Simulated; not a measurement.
# Ga2Ag (built on the sites of a database entry of Al2Cu): following an unstable mode, part 2 of 3

Which phase does Ga2Ag (built on the sites of a database entry of Al2Cu) fall into along its unstable mode, and how much energy does it gain?

DFT PBEsol, scalar-relativistic, plane waves, PAW.

So far, highest frequency on the path or at a solved wavevector (cm⁻¹): step 2 (the dispersion) 239. Also lowest frequency on the path (cm⁻¹): step 2 -47.6.

The structure was built from a prototype and need not be the compound's stable phase.

### 6. Relaxing from the distorted cell

Starting from the lowest point found, all atoms and the cell are let go, so that strain and other modes of the same symmetry can join in.

Input file input.yaml:

```yaml
crystal:
  lattice:
    - [-3.7472114224, -3.7472114224, 0.0]
    - [-3.7472114224, 3.7472114224, 0.0]
    - [-3.7472114224, 0.0, -4.0549705113]
  atoms:
    - { symbol: Ga, position: [0.4420392099, 0.4420392099, 0.6159215801] }
    - { symbol: Ga, position: [0.0579607901, 0.0579607901, 0.3840784199] }
    - { symbol: Ga, position: [0.0579607901, 0.5579607901, 0.3840784199] }
    - { symbol: Ga, position: [0.4420392099, -0.0579607901, 0.6159215801] }
    - { symbol: Ag, position: [0.6132212787, 0.5, 0.0] }
    - { symbol: Ag, position: [0.8867787213, 1.0, 0.0] }
kpoints:
  mp_grid: { grid: [10, 10, 10] }
hamiltonian:
  xc: pbesol
scf:
  occupations: { method: methfessel_paxton, width: 0.2 }
output:
  forces: true
  stress: true
  eigenvalues: true
  write_density: true
  write_potential: true
  elf: true
  volumetric_format: npy
relax:
  adjacent_minimum: "off"
  f_tol: 0.002
  max_steps: 120
  cell: { stress_tol: 0.03 }
```

The run is started by

```bash
$ dft run input.yaml --threads 8 --pin off --max-ram 14336MiB --backend cpu --events-out ev --progress --plain --runs-dir out
```

Numbers of over 12 decimals in the logs are rounded to 6 here.

The program printed:

```text
[...]
Crystal: 6 atoms, lattice volume = 113.876 Å³
Basis set: ecut = 420 eV, 2229 PW (Γ), exchange–correlation on 72×72×80 points (8 copies of the dense FFT grid, shifted against one another)
Bands: 54, of which v1, the nominal top of the filled ones, is band 45 counted from 1 (44 counted from 0)
Symmetry: 8 space group operations
[...]
k-points: 171 of 1000
[...]
SCF iter   1: F=—  HF=-30016.731124 eV  |F-HF|=—  |Δ(HF+E_count)|=         —  Δρ=6.78e-3  dr2=5.46e-2  ethr=1.77e-3  ⟨swp⟩=5.6  Hψ=29336  notcnv=0
[...]
SCF iter   7: F=-30016.718072 eV  HF=-30016.718072 eV  |F-HF|=3.40e-8  |Δ(HF+E_count)|=   4.35e-7  S|Δr|=    0.00e0  Δρ=7.31e-6  dr2=8.02e-8  ethr=1.11e-10  ⟨swp⟩=10.2  Hψ=69074  notcnv=0
SCF 1 converged in 7 iterations: F = -30016.718072 eV  dr2 = 8.02e-8
[...]
relax step   1: F+E_penalty+E_count = -30016.71807191 eV  Δ(F+E_penalty+E_count) = +0.000e0 eV  max|allowed force component| = 1.027e-1 eV/Å  Δτ_max = 0.0000 Å  P = -3.193 GPa  Ω = 113.876 Å³  (7 SCF iters, dr2 threshold 1.00e-7 eV, accepted)
Crystal: 6 atoms, lattice volume = 103.842 Å³
Basis set: ecut = 420 eV, 2017 PW (Γ), exchange–correlation on 72×72×80 points (8 copies of the dense FFT grid, shifted against one another)
[...]
iter 1 solved again at ethr=2.93e-4 eV; its pass at ethr=3.10e-3 eV (dr2=2.63e-1 eV) is discarded
[...]
SCF iter   8: F=-30016.826324 eV  HF=-30016.826324 eV  |F-HF|=8.60e-9  |Δ(HF+E_count)|=   1.65e-7  S|Δr|=    0.00e0  Δρ=5.84e-6  dr2=4.14e-8  ethr=6.67e-10  ⟨swp⟩=12.8  Hψ=75029  notcnv=0
SCF 2 converged in 8 iterations: F = -30016.826324 eV  dr2 = 4.14e-8
relax step   2: F+E_penalty+E_count = -30016.82632405 eV  Δ(F+E_penalty+E_count) = -1.083e-1 eV  max|allowed force component| = 1.200e-1 eV/Å  Δτ_max = 0.1460 Å  P = +2.240 GPa  Ω = 103.842 Å³  energy of the carried Pulay correction = +2.524e-3 eV  (8 SCF iters, dr2 threshold 6.00e-7 eV, accepted)
Crystal: 6 atoms, lattice volume = 105.615 Å³
Basis set: ecut = 420 eV, 2041 PW (Γ), exchange–correlation on 72×72×80 points (8 copies of the dense FFT grid, shifted against one another)
[...]
SCF iter   7: F=-30016.856911 eV  HF=-30016.856911 eV  |F-HF|=9.21e-8  |Δ(HF+E_count)|=   2.31e-7  S|Δr|=    0.00e0  Δρ=8.17e-6  dr2=8.04e-8  ethr=6.67e-10  ⟨swp⟩=11.1  Hψ=86731  notcnv=0
SCF 3 converged in 7 iterations: F = -30016.856911 eV  dr2 = 8.04e-8
relax step   3: F+E_penalty+E_count = -30016.85691101 eV  Δ(F+E_penalty+E_count) = -3.059e-2 eV  max|allowed force component| = 7.949e-2 eV/Å  Δτ_max = 0.0229 Å  P = +0.631 GPa  Ω = 105.615 Å³  energy of the carried Pulay correction = +2.061e-3 eV  (7 SCF iters, dr2 threshold 6.00e-7 eV, accepted)
[... from here on, the SCF cycles and remarks between the steps are left out ...]
relax step   4: F+E_penalty+E_count = -30016.88306499 eV  Δ(F+E_penalty+E_count) = -2.615e-2 eV  max|allowed force component| = 5.258e-2 eV/Å  Δτ_max = 0.1081 Å  P = -0.014 GPa  Ω = 105.518 Å³  energy of the carried Pulay correction = +2.087e-3 eV  (8 SCF iters, dr2 threshold 6.00e-7 eV, accepted)
relax step   5: F+E_penalty+E_count = -30016.88896892 eV  Δ(F+E_penalty+E_count) = -5.904e-3 eV  max|allowed force component| = 1.304e-2 eV/Å  Δτ_max = 0.0746 Å  P = +0.114 GPa  Ω = 105.004 Å³  energy of the carried Pulay correction = +2.220e-3 eV  (8 SCF iters, dr2 threshold 5.29e-7 eV, accepted)
relax step   6: F+E_penalty+E_count = -30016.89113552 eV  Δ(F+E_penalty+E_count) = -2.167e-3 eV  max|allowed force component| = 8.020e-3 eV/Å  Δτ_max = 0.0188 Å  P = -0.013 GPa  Ω = 105.062 Å³  energy of the carried Pulay correction = +2.205e-3 eV  (6 SCF iters, dr2 threshold 3.72e-7 eV, accepted)
relax step   7: F+E_penalty+E_count = -30016.89398993 eV  Δ(F+E_penalty+E_count) = -2.854e-3 eV  max|allowed force component| = 6.969e-3 eV/Å  Δτ_max = 0.0297 Å  P = +0.160 GPa  Ω = 104.694 Å³  energy of the carried Pulay correction = +2.301e-3 eV  (7 SCF iters, dr2 threshold 2.79e-7 eV, accepted)
relax step   8: F+E_penalty+E_count = -30016.89692743 eV  Δ(F+E_penalty+E_count) = -2.938e-3 eV  max|allowed force component| = 1.053e-2 eV/Å  Δτ_max = 0.0300 Å  P = +0.236 GPa  Ω = 104.489 Å³  energy of the carried Pulay correction = +2.355e-3 eV  (6 SCF iters, dr2 threshold 5.02e-7 eV, accepted)
relax step   9: F+E_penalty+E_count = -30016.89797801 eV  Δ(F+E_penalty+E_count) = -1.051e-3 eV  max|allowed force component| = 7.529e-3 eV/Å  Δτ_max = 0.0083 Å  P = -0.121 GPa  Ω = 104.970 Å³  energy of the carried Pulay correction = +2.229e-3 eV  (5 SCF iters, dr2 threshold 5.23e-7 eV, accepted)
relax step  10: F+E_penalty+E_count = -30016.89824196 eV  Δ(F+E_penalty+E_count) = -2.640e-4 eV  max|allowed force component| = 1.920e-3 eV/Å  Δτ_max = 0.0158 Å  P = +0.013 GPa  Ω = 104.839 Å³  energy of the carried Pulay correction = +2.263e-3 eV  (7 SCF iters, dr2 threshold 4.35e-8 eV, accepted)
relax step  11: F+E_penalty+E_count = -30016.89824810 eV  Δ(F+E_penalty+E_count) = -6.146e-6 eV  max|allowed force component| = 4.078e-4 eV/Å  Δτ_max = 0.0033 Å  P = -0.001 GPa  Ω = 104.866 Å³  energy of the carried Pulay correction = +2.256e-3 eV  (7 SCF iters, dr2 threshold 3.74e-9 eV, accepted)
Basis set: ecut = 420 eV, 2031 PW (Γ), exchange–correlation on 64×80×80 points (8 copies of the dense FFT grid, shifted against one another)
[...]
SCF iter   7: F=-30016.896147 eV  HF=-30016.896147 eV  |F-HF|=0.00e0  |Δ(HF+E_count)|=  3.49e-10  S|Δr|=    0.00e0  Δρ=1.24e-7  dr2=1.99e-11  ethr=1.00e-12  ⟨swp⟩=4.2  Hψ=48902  notcnv=0
SCF 12 converged in 7 iterations: F = -30016.896147 eV  dr2 = 1.99e-11
relax step  12: F+E_penalty+E_count = -30016.89614681 eV  Δ(F+E_penalty+E_count) = +2.101e-3 eV  max|allowed force component| = 5.117e-4 eV/Å  Δτ_max = 0.0000 Å  P = -0.007 GPa  Ω = 104.866 Å³  stress off target by 1.99e-2 GPa  SCF on the basis re-selected at this cell (its energy is not comparable with the rows above)  (7 SCF iters)
basis re-selected at this cell: Δ(F+E_penalty+E_count) = +2.101e-3 eV, ΔP = -0.006 GPa vs the last step (what re-selecting the basis moved, of the pressure what is left beyond the Pulay correction that the steps carried, after the strain that the cell walked since its last selection, with what the two solves' SCF thresholds leave and, on support functions, any second-order correction that the steps lacked; it is no measure of the basis error at this ecutwfc). The dense FFT grid was sized anew with the basis: this SCF ran on 32×40×40 points, the steps before it on 36×36×40, so part of this shift can come from that change (see relax.cell in the input reference). [rest of the remark cut]
SCF converged after 7 iterations
[...]
Free energy (F): -30016.896147 eV
[...]
Internal energy: -30016.897349 eV  (E = F + TS)
E sigma→0 (E₀):  -30016.896447 eV
Entropy (-TS):   0.001202 eV (0.200 meV/atom)
Fermi energy:    12.795628 eV
[...]
--- Forces (eV/Å), atoms counted from 1 ---
  atom   1  Ga     0.00000000     0.00000000     0.00013198
  atom   2  Ga     0.00000000     0.00000000    -0.00013198
  atom   3  Ga     0.00000000     0.00000000    -0.00013198
  atom   4  Ga     0.00000000     0.00000000     0.00013198
  atom   5  Ag     0.00051165     0.00051165     0.00000000
  atom   6  Ag    -0.00051165    -0.00051165     0.00000000
  max |Σ_I F_I| component: 1.73e-18 eV/Å
--- Stress (GPa, compression-positive) ---
       -0.008014      -0.011879       0.000000
       -0.011879      -0.008014       0.000000
        0.000000       0.000000      -0.005516
  P = ⅓ Tr σ = -0.0072 GPa (-0.072 kbar)
--- Band table (eV; the first three rows and the last of 171) ---
  k-point 0: bands = [... 41 lower, 9.8558, 10.2421, 11.9159, 12.3895, 12.5988, 12.8187, 13.4143, 14.4071, ... 5 higher]
  k-point 1: bands = [... 41 lower, 9.8912, 10.8002, 11.5004, 11.6694, 12.5383, 13.4164, 14.0276, 14.4675, ... 5 higher]
  k-point 2: bands = [... 41 lower, 10.0330, 10.8653, 11.0178, 11.6480, 13.0421, 14.1945, 14.5056, 15.1489, ... 5 higher]
  k-point 170: bands = [... 41 lower, 8.7524, 10.7905, 11.0880, 12.0833, 12.3365, 16.1350, 16.2038, 17.0407, ... 5 higher]
--- Relaxed structure (11 steps of the walk, 11 accepted, 1 SCFs on fresh bases) ---
  F+E_penalty+E_count = -30016.89614681 eV   max|allowed force component| = 5.117e-4 eV/Å   (the final SCF, on the basis selected at the relaxed cell)
  cell:  # Å, volume = 104.8664 Å³
    - [-3.341148, -3.341148, 0.0]
    - [-3.817572, 3.817572, 0.0]
    - [-3.579360, 0.238212, -4.110770]
  atoms:
    - { symbol: Ga, position: [0.419280, 0.419280, 0.661441] }
    - { symbol: Ga, position: [0.080720, 0.080720, 0.338559] }
    - { symbol: Ga, position: [0.080720, 0.580720, 0.338559] }
    - { symbol: Ga, position: [0.419280, -0.080720, 0.661441] }
    - { symbol: Ag, position: [0.692356, 0.500000, 0] }
    - { symbol: Ag, position: [0.807644, 1.000000, 0] }
```

The job ended after 73 s (8 threads of Intel Xeon Platinum 8488C (Sapphire Rapids), shared host; peak memory 1.2 GiB).

Relaxation path:

```csv
step,energy less that of the first step (eV),largest force component (eV/Å),pressure (GPa),volume (Å³)
1,0.0000,0.1027,-3.19,113.88
2,-0.1083,0.1200,2.24,103.84
3,-0.1388,0.0795,0.63,105.62
4,-0.1650,0.0526,-0.01,105.52
5,-0.1709,0.0130,0.11,105.00
6,-0.1731,0.0080,-0.01,105.06
7,-0.1759,0.0070,0.16,104.69
8,-0.1789,0.0105,0.24,104.49
9,-0.1799,0.0075,-0.12,104.97
10,-0.1802,0.0019,0.01,104.84
11,-0.1802,0.0004,0.00,104.87
12*,-0.1781,0.0005,-0.01,104.87
```

Relaxation steps marked * repeat the geometry before them on a plane-wave basis chosen anew for their cell, so energy and pressure can jump there.

The run keeps the 8 symmetry operations that it works with, so distortions that break them were not tested.

```csv
"conventional cell, symmetrised",before,after,change
a (Å),5.299,5.399,+1.9 %
b (Å),8.110,8.222,+1.4 %
c (Å),5.299,4.725,-10.8 %
volume (Å³/atom),18.98,17.48,-7.9 %
```

The atoms that moved most (Å, as changes of fractional coordinates times the final cell):

```csv
atom,dx,dy,dz,length
Ag5,-0.264,-0.264,0.000,0.374
Ag6,0.264,0.264,0.000,0.374
Ga1,0.000,0.000,-0.187,0.187
Ga2,0.000,0.000,0.187,0.187
Ga4,0.000,0.000,-0.187,0.187
Ga3,0.000,0.000,0.187,0.187
```

Final coordinates:

```xyz
6
Lattice="-3.3411 -3.3411 0.0000 -3.8176 3.8176 0.0000 -3.5794 0.2382 -4.1108" Properties=species:S:1:pos:R:3 pbc="T T T"
Ga   -5.3690    0.3573   -2.7190
Ga   -1.7897    0.1191   -1.3917
Ga   -3.6985    2.0279   -1.3917
Ga   -3.4603   -1.5515   -2.7190
Ag   -4.2220   -0.4045    0.0000
Ag   -6.5160    1.1191    0.0000
```

Numbers from this step:

```
pressure        : -0.007181 GPa
volume per atom : 17.48 Å³
```

Valence density in the bc plane of the conventional cell at fractional x = 0.250, with atoms of Ga within 0.2 Å of it. It is the smooth field of the valence electrons, not physical close to the nuclei.

Ten steps, logarithmic in the rise over the least value, from '_' (0 e/Å³) to '@' (33 e/Å³), each cell a mean:
```
________________________......__________......
..____________________..--++==..______..==++--
::____________________::##@@##--______--%%@@**
::____________________::##@@%%--____..--%%@@##
..____________________..--++==..______..==++--
________________________......__________......
______________________________________________
..::::..________..::::..______________________
--####==..____..==####--..__________________..
++@@@@**..____::**@@@@==..__________________..
--####==..____..==####--..__________________..
..::--..________..--::..______________________
______________________________________________
```
Columns run along b (8.2 Å), rows up along c (4.7 Å), edges of the conventional cell, whose origin can differ from the input's. Atoms in or near the plane, at fractional coordinates: Ga at (0.08, 0.25), Ga at (0.42, 0.25), Ga at (0.92, 0.75), Ga at (0.58, 0.75).

ELF in the bc plane of the conventional cell at fractional x = 0.250, with atoms of Ga within 0.2 Å of it. It is the smooth field of the valence electrons, not physical close to the nuclei.

Ten even steps from '0' (0.08) to '9' (0.38), each cell a mean:
```
99865445689977777777777
78744334578742468876324
67643333467500057975000
67643333467500057974000
78744334578742368886324
99865445689976777777767
98777667778998865557899
75567887655788644344688
40037886300477543334577
20016886110367533333576
40037886300477543334577
75567887655788644344688
98777667778999865456899
```
Columns run along b (8.2 Å), rows up along c (4.7 Å), edges of the conventional cell, whose origin can differ from the input's. Atoms in or near the plane, at fractional coordinates: Ga at (0.08, 0.25), Ga at (0.42, 0.25), Ga at (0.92, 0.75), Ga at (0.58, 0.75).

Electrostatic potential energy in the bc plane of the conventional cell at fractional x = 0.250, with atoms of Ga within 0.2 Å of it. With pseudopotentials it is smooth inside the atoms' cores, unlike the true potential.

Ten even steps from '_' (-11 eV) to '@' (15 eV), each cell a mean:
```
##@@@@@@@@@@@@@@@@@@@@##++==++##@@@@@@##++==++
==%%@@@@@@@@@@@@@@@@%%==______--%%@@%%--______
::##@@@@@@%%%%@@@@@@##..______..**%%**..______
::##@@@@@@%%%%@@@@@@##..______..**%%**..______
==%%@@@@@@@@@@@@@@@@%%==______--%%@@##--______
##@@@@@@@@@@@@@@@@@@@@##++==++##@@@@@@##++==++
%%####%%@@@@@@@@%%####%%%%%%@@@@@@@@@@@@@@%%%%
==....==##@@@@##--....==%%@@@@@@@@@@@@@@@@@@%%
________==%%%%==________**@@@@@@@@@@@@@@@@@@++
________--%%%%--________==@@@@@@@@%%@@@@@@@@==
________==%%%%==________**@@@@@@@@@@@@@@@@@@++
==....--##@@@@##--....==%%@@@@@@@@@@@@@@@@@@%%
%%####%%@@@@@@@@%%####%%%%%%@@@@@@@@@@@@@@%%%%
```
Columns run along b (8.2 Å; values clipped at the 3rd and 97th percentile), rows up along c (4.7 Å), edges of the conventional cell, whose origin can differ from the input's. Atoms in or near the plane, at fractional coordinates: Ga at (0.08, 0.25), Ga at (0.42, 0.25), Ga at (0.92, 0.75), Ga at (0.58, 0.75).

The distorted start has space group Imma; the relaxation ends in Imma.

### 7. The new phase in its own primitive cell

The relaxed structure is symmetrised, reduced to its primitive cell and relaxed tightly, as its phonons need.

Input file input.yaml:

```yaml
crystal:
  lattice:
    - [-2.6994312776, 4.1107703842, 2.3625485699]
    - [2.6994312776, -4.1107703842, 2.3625485699]
    - [2.6994312776, 4.1107703842, -2.3625485699]
  atoms:
    - { symbol: Ga, position: [0.3307204574, 0.5, 0.3307204574] }
    - { symbol: Ga, position: [0.6692795426, 0.5, 0.6692795426] }
    - { symbol: Ga, position: [0.6692795426, 0.0, 0.1692795426] }
    - { symbol: Ga, position: [0.3307204574, 0.0, 0.8307204574] }
    - { symbol: Ag, position: [0.0576443323, 0.8076443323, 0.25] }
    - { symbol: Ag, position: [0.9423556677, 0.1923556677, 0.75] }
kpoints:
  mp_grid: { grid: [10, 10, 10] }
hamiltonian:
  xc: pbesol
scf:
  occupations: { method: methfessel_paxton, width: 0.2 }
output:
  forces: true
  stress: true
  eigenvalues: true
relax:
  adjacent_minimum: "off"
  f_tol: 0.001
  max_steps: 60
  cell: { stress_tol: 0.01 }
```

The program printed:

```text
[...]
Crystal: 6 atoms, lattice volume = 104.866 Å³
Basis set: ecut = 420 eV, 2031 PW (Γ), exchange–correlation on 80×80×80 points (8 copies of the dense FFT grid, shifted against one another)
Bands: 54, of which v1, the nominal top of the filled ones, is band 45 counted from 1 (44 counted from 0)
Symmetry: 8 space group operations
[...]
k-points: 171 of 1000
[...]
- [2.699528, -4.110744, 2.362148]
    - [2.699528, 4.110744, -2.362148]
  atoms:
    - { symbol: Ga, position: [0.330726, 0.500000, 0.330726] }
    - { symbol: Ga, position: [0.669274, 0.5, 0.669274] }
    - { symbol: Ga, position: [0.669274, 5.551115123125783e-17, 0.169274] }
    - { symbol: Ga, position: [0.330726, -1.3877787807814457e-16, 0.830726] }
    - { symbol: Ag, position: [0.057642, 0.807642, 0.250000] }
    - { symbol: Ag, position: [0.942358, 0.192358, 0.750000] }
[key lines of the parts left out:]
SCF converged after 5 iterations
Free energy (F): -30016.896148 eV
Fermi energy:    12.798130 eV
P = ⅓ Tr σ = 0.0033 GPa (0.033 kbar)
```

Run time: 13 s. Hardware: 8 threads; peak memory 1.2 GiB.

Little changed from the start: no atom moved by 0.005 Å and no cell edge by 0.1 %.

Numbers from this step:

- pressure: 0.003343 GPa

The largest force component left is 0.30 meV/Å and the pressure is 0.003 GPa, within the tolerances set. The cell now holds 17.48 Å³/atom.

[end of part 2 of 3]

[Logs are printed without paths, hosts, clocks, repeated set-up lines and the standing remarks that a program may print on its own settings, such as how far it seeks lower states.]

[Hosts, paths, dates, database ids (printed as entryN), source tags and the programs' standing remarks are cut or masked in the printed files.]
